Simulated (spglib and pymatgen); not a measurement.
Space group P-3m1 (No. 164); a = b = 4.2909 Å, c = 6.6215 Å, α = β = 90.00°, γ = 120.00°

```
atom  site  symmetry       x       y       z
----  ----  --------  ------  ------  ------
Y       1a      -3m.  0.0000  0.0000  0.0000
Al      2d       3m.  0.6667  0.3333  0.3533
Ge      2d       3m.  0.3333  0.6667  0.2586
```

**Question.** What layers does a cut along (001) meet, and what is the surface unit cell?

**Answer.** Surface mesh 4.291 Å × 4.291 Å, angle 120.0°, area 15.94 Å². The stacking repeats (up to a lateral shift) every 6.621 Å. Layers (atoms within 0.1 Å grouped), per mesh:

```csv
layer,height (Å),atoms,gap to next (Å)
1,0.00,Al,0.63
2,0.63,Ge,1.71
3,2.34,Y,1.71
4,4.05,Ge,0.63
5,4.68,Al,1.94
```

The structure is the DFT-relaxed one (GGA, GGA+U or r2SCAN) of Materials Project entry mp-10521. (spglib and pymatgen; tolerance 0.01 Å.)
